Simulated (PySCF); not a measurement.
Gas-phase reaction: AlH3 + 3 AlOH = 4 Al + 3 H2O

Energies from PySCF (xtb for GFN2), thermal terms from the rigid-rotor harmonic-oscillator model, ideal gas at 1 bar. S°(298 K) at PBE0/def2-TZVP differs from the NASA 1993 table for AlOH (+24 J/mol/K); whether the harmonic model or the table's entry is off was not settled. † marks an energy on the PBE0/def2-TZVP geometry and frequencies; other levels use their own. MP2 and CCSD(T) freeze the core. Open shells (unrestricted): Al (multiplicity 2, electronic degeneracy 6); the rest are closed-shell singlets. GFN2 has no spin-polarisation term. Spin-orbit splitting is ignored; it lowers the true energy and changes the entropy of Al. AlH3: computed as isolated molecules; such fragments, hydroxides, amides, oligomers or adducts are transient or little studied in the gas. MP2 isn't extrapolated to the basis-set limit; its ΔH°(298 K) is 1013.0 kJ in def2-SVP and 1016.8 kJ in def2-TZVPP. CCSD(T) isn't extrapolated to the basis-set limit; its ΔH°(298 K) is 983.8 kJ in def2-SVP and 982.6 kJ in def2-TZVPP. The harmonic model lacks anharmonicity and excited electronic states, which grow with temperature; levels with a mode under 35 cm⁻¹ are left out. Soft modes under 120 cm⁻¹ make the harmonic entropy rough for AlOH.

ΔH° and ΔS° at 298 K: BLYP/def2-TZVP† 1003 kJ, 295 J/K; CCSD(T)/def2-TZVPP† 983 kJ, 295 J/K; GFN2-xTB 1974 kJ, 363 J/K; HF/def2-TZVP† 841 kJ, 295 J/K; MP2/def2-SVP† 1013 kJ, 295 J/K.

Problem. With the heat capacities included, give log10 K (1 bar) at 500, 600, 1800, 2000, 2500 K from BLYP/def2-TZVP†, CCSD(T)/def2-TZVPP†, GFN2-xTB, HF/def2-TZVP†, MP2/def2-SVP†.

Solution. 
| T (K) | BLYP/def2-TZVP† | CCSD(T)/def2-TZVPP† | GFN2-xTB | HF/def2-TZVP† | MP2/def2-SVP† |
|---|---|---|---|---|---|
| 500 | -89.4 | -87.3 | -187.2 | -72.5 | -90.5 |
| 600 | -72.0 | -70.2 | -152.8 | -57.9 | -72.9 |
| 1800 | -14.6 | -14.0 | -38.7 | -9.9 | -14.9 |
| 2000 | -11.8 | -11.2 | -33.1 | -7.5 | -12.0 |
| 2500 | -6.8 | -6.3 | -23.0 | -3.4 | -7.0 |
